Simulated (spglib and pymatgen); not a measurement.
```cif
data_B24Dy4Ni48
_chemical_formula_sum 'Dy4 Ni48 B24'
_space_group_name_H-M_alt 'Cmc21'
_space_group_IT_number 36
_space_group_name_Hall 'C 2c -2'
_cell_length_a 9.46493
_cell_length_b 7.29558
_cell_length_c 10.90208
_cell_angle_alpha 90.000
_cell_angle_beta 90.000
_cell_angle_gamma 90.000
loop_
_space_group_symop_operation_xyz
  'x, y, z'
  '-x, -y, z+1/2'
  '-x, y, z'
  'x, -y, z+1/2'
  'x+1/2, y+1/2, z'
  '-x+1/2, -y+1/2, z+1/2'
  '-x+1/2, y+1/2, z'
  'x+1/2, -y+1/2, z+1/2'
loop_
_atom_site_label
_atom_site_type_symbol
_atom_site_symmetry_multiplicity
_atom_site_Wyckoff_symbol
_atom_site_fract_x
_atom_site_fract_y
_atom_site_fract_z
_atom_site_occupancy
Dy1 Dy 4 a 0.00000 0.16700 0.99480 1
Ni1 Ni 4 a 0.00000 0.43410 0.41870 1
Ni2 Ni 4 a 0.00000 0.21870 0.59880 1
Ni3 Ni 8 b 0.13070 0.32580 0.23410 1
Ni4 Ni 8 b 0.13250 0.01370 0.75560 1
Ni5 Ni 8 b 0.30650 0.03610 0.06780 1
Ni6 Ni 8 b 0.18260 0.18640 0.43750 1
Ni7 Ni 8 b 0.36920 0.15720 0.27610 1
B1 B 4 a 0.00000 0.16290 0.33770 1
B2 B 4 a 0.00000 0.51190 0.15530 1
B3 B 8 b 0.21560 0.45800 0.38510 1
B4 B 8 b 0.29320 0.30600 0.12260 1
```

### Question
Compute the powder pattern for Cu Kα1 radiation (λ = 1.54056 Å).

### Answer
Simulated powder pattern, Cu Kα1, λ = 1.54056 Å (kinematic, ideal powder, no thermal factors, no anomalous dispersion; the 30 strongest lines at most, above 1 %, up to 2θ = 90°):

```json
[
 {"2θ (°)": "24.90", "I/Imax (%)": "9.8", "hkl": "(202)"},
 {"2θ (°)": "29.00", "I/Imax (%)": "8.7", "hkl": "(113)"},
 {"2θ (°)": "31.95", "I/Imax (%)": "29", "hkl": "(311)"},
 {"2θ (°)": "32.02", "I/Imax (%)": "31", "hkl": "(221)"},
 {"2θ (°)": "32.83", "I/Imax (%)": "28", "hkl": "(004)"},
 {"2θ (°)": "34.82", "I/Imax (%)": "18", "hkl": "(023)"},
 {"2θ (°)": "35.06", "I/Imax (%)": "22", "hkl": "(312)"},
 {"2θ (°)": "35.13", "I/Imax (%)": "24", "hkl": "(222)"},
 {"2θ (°)": "36.42", "I/Imax (%)": "8.6", "hkl": "(114)"},
 {"2θ (°)": "39.77", "I/Imax (%)": "43", "hkl": "(313)"},
 {"2θ (°)": "39.83", "I/Imax (%)": "26", "hkl": "(223)"},
 {"2θ (°)": "41.57", "I/Imax (%)": "73", "hkl": "(402)"},
 {"2θ (°)": "41.74", "I/Imax (%)": "100", "hkl": "(132)"},
 {"2θ (°)": "44.37", "I/Imax (%)": "41", "hkl": "(115)"},
 {"2θ (°)": "45.67", "I/Imax (%)": "16", "hkl": "(314)"},
 {"2θ (°)": "45.73", "I/Imax (%)": "16", "hkl": "(224)"},
 {"2θ (°)": "46.46", "I/Imax (%)": "13", "hkl": "(421)"},
 {"2θ (°)": "47.15", "I/Imax (%)": "14", "hkl": "(330)"},
 {"2θ (°)": "50.17", "I/Imax (%)": "14", "hkl": "(006)"},
 {"2θ (°)": "50.19", "I/Imax (%)": "15", "hkl": "(332)"},
 {"2θ (°)": "51.07", "I/Imax (%)": "9.7", "hkl": "(404)"},
 {"2θ (°)": "52.54", "I/Imax (%)": "8.6", "hkl": "(225)"},
 {"2θ (°)": "58.46", "I/Imax (%)": "12", "hkl": "(600)"},
 {"2θ (°)": "58.64", "I/Imax (%)": "25", "hkl": "(334)"},
 {"2θ (°)": "62.08", "I/Imax (%)": "27", "hkl": "(530)"},
 {"2θ (°)": "79.53", "I/Imax (%)": "8.5", "hkl": "(445)"},
 {"2θ (°)": "80.95", "I/Imax (%)": "8.7", "hkl": "(517)"},
 {"2θ (°)": "81.14", "I/Imax (%)": "9.3", "hkl": "(047)"},
 {"2θ (°)": "83.66", "I/Imax (%)": "10", "hkl": "(732)"},
 {"2θ (°)": "87.64", "I/Imax (%)": "12", "hkl": "(338)"}
]
```

The structure is the DFT-relaxed one (GGA, GGA+U or r2SCAN) of Materials Project entry mp-1202380. (spglib and pymatgen; tolerance 0.01 Å.)
